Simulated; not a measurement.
DFT, PBE, plane waves, the program's default PAW files: Cd2P3I, supercell, atoms displaced (from the phase in space group 15, mp-29244) (P6Cd4I2), 12 atoms. Basis and mesh were picked for this test and aren't claimed converged.

* **cell**: 6.31, 6.31, 7.64 Å; 96.3, 96.3, 96.7°
* **distance to the nearest atom**: 2.13 to 3.04 Å
* **task**: single point
* **k mesh**: 4×4×4
* **hamiltonian.xc**: pbe
* **kind of files**: paw
* **scf.occupations.method**: fermi_dirac
* **scf.occupations.width**: 0.05 eV
* **output.forces**: true
* **binding of workers (--pin)**: off
* **k-point pools (--kpoint-pools)**: 1
* **memory maximum (--max-ram)**: 8GiB
* **accuracy**: medium (default)
* **basis.precision**: auto (default)
* **basis.xc_grid**: 2 (default)
* **scf.mixing.algorithm**: auto (default)
* **scf.mixing.preconditioner**: auto (default)
* **scf.convergence.dr2_threshold**: 2.97948e-07 (default)
* **scf.lower_state_search**: light (default)
* **k-points after symmetry**: 36
* **bands at the start**: 84
* **electrons**: 144
* **plane waves at Γ**: 5877
* **cutoff (eV)**: 420
* **FFT grid**: 45×45×54
* **symmetry operations**: 1

One run each.

All on 4 threads. Base settings, kept where nothing else is said: scf.eigensolver.kind = auto (default), scf.eigensolver.mixed_precision = false (default), scf.eigensolver.cushion = auto (default), scf.eigensolver.full_accuracy = false (default), scf.algorithm = auto (default) (scf.eigensolver.max_subspace_factor, scf.eigensolver.real_solve not set). The settings tried:
- scf.eigensolver.kind = davidson, scf.eigensolver.mixed_precision = true
- scf.eigensolver.real_solve = false
- scf.algorithm = direct_min
- scf.eigensolver.mixed_precision = true
- scf.eigensolver.kind = davidson, scf.eigensolver.max_subspace_factor = 2
- scf.eigensolver.kind = davidson, scf.eigensolver.max_subspace_factor = 6
- scf.eigensolver.kind = davidson, scf.eigensolver.cushion = true
- scf.algorithm = density_mixing
- the base settings
- scf.eigensolver.kind = davidson
- scf.eigensolver.full_accuracy = true

**Question.** Name the extremes by applications of H to a band: fewest, most, and any that don't converge.

**Answer.** Fewest applications of H to a band, with those close behind: scf.eigensolver.real_solve = false (46351); the base settings (46503); scf.algorithm = density_mixing (46503). Most among those that reach the base run's result: scf.algorithm = direct_min (158505). All converged.

```json
[
 {"setting": "scf.eigensolver.real_solve = false", "applications of H to a band": "46351", "SCF iterations (all cycles of the run, searches included)": "6", "end": "converged"},
 {"setting": "the base settings", "applications of H to a band": "46503", "SCF iterations (all cycles of the run, searches included)": "6", "end": "converged"},
 {"setting": "scf.algorithm = density_mixing", "applications of H to a band": "46503", "SCF iterations (all cycles of the run, searches included)": "6", "end": "converged"},
 {"setting": "scf.eigensolver.kind = davidson, scf.eigensolver.max_subspace_factor = 6", "applications of H to a band": "63003", "SCF iterations (all cycles of the run, searches included)": "6", "end": "converged"},
 {"setting": "scf.eigensolver.kind = davidson", "applications of H to a band": "64235", "SCF iterations (all cycles of the run, searches included)": "6", "end": "converged"},
 {"setting": "scf.eigensolver.kind = davidson, scf.eigensolver.mixed_precision = true", "applications of H to a band": "64349", "SCF iterations (all cycles of the run, searches included)": "6", "end": "converged"},
 {"setting": "scf.eigensolver.mixed_precision = true", "applications of H to a band": "64349", "SCF iterations (all cycles of the run, searches included)": "6", "end": "converged"},
 {"setting": "scf.eigensolver.kind = davidson, scf.eigensolver.cushion = true", "applications of H to a band": "67769", "SCF iterations (all cycles of the run, searches included)": "6", "end": "converged"},
 {"setting": "scf.eigensolver.kind = davidson, scf.eigensolver.max_subspace_factor = 2", "applications of H to a band": "74378", "SCF iterations (all cycles of the run, searches included)": "7", "end": "converged"},
 {"setting": "scf.eigensolver.full_accuracy = true", "applications of H to a band": "99108", "SCF iterations (all cycles of the run, searches included)": "6", "end": "converged"},
 {"setting": "scf.algorithm = direct_min", "applications of H to a band": "158505", "SCF iterations (all cycles of the run, searches included)": "7", "end": "converged"}
]
```

An iteration's cost differs between solvers, so these counts don't give the time.

Keys are those of the program.
